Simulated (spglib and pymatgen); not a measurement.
A powder of HoHg$_{2}$ is hexagonal.

Simulated powder pattern, Ag Kα, λ = 0.560885 Å (kinematic, ideal powder, no thermal factors, no anomalous dispersion; the 18 strongest lines at most, above 1 %, up to 2θ = 30°):

| 2θ (°) | I/Imax (%) |
|---|---|
| 7.62 | 1.4 |
| 9.36 | 13 |
| 12.08 | 100 |
| 13.22 | 96 |
| 16.22 | 20 |
| 17.94 | 36 |
| 18.78 | 13 |
| 22.35 | 38 |
| 23.00 | 21 |
| 23.03 | 42 |
| 24.87 | 6.0 |
| 26.61 | 14 |
| 28.27 | 4.1 |
| 29.32 | 17 |
| 29.37 | 8.2 |
| 29.85 | 19 |

Task: Index the lines and give the lattice centring and cell parameters.

Result: Centring P, a = b = 4.874 Å, c = 3.438 Å, α = β = 90.00°, γ = 120.00°. Lines: 7.62° (1 0 -1 0), 9.36° (0001), 12.08° (1 0 -1 1), 13.22° (1 1 -2 0), 16.22° (1 1 -2 1), 17.94° (2 0 -2 1), 18.78° (0002), 22.35° (2 1 -3 1), 23.00° (3 0 -3 0), 23.03° (1 1 -2 2), 24.87° (3 0 -3 1), 26.61° (2 2 -4 0), 28.27° (2 2 -4 1), 29.32° (3 1 -4 1), 29.37° (1 0 -1 3), 29.85° (3 0 -3 2). The structure behind the pattern has space group P6/mmm (No. 191); the lines alone need not fix it.

Coordinates from mp-11461 of the Materials Project (computed, not measured). (spglib and pymatgen; tolerance 0.01 Å.)
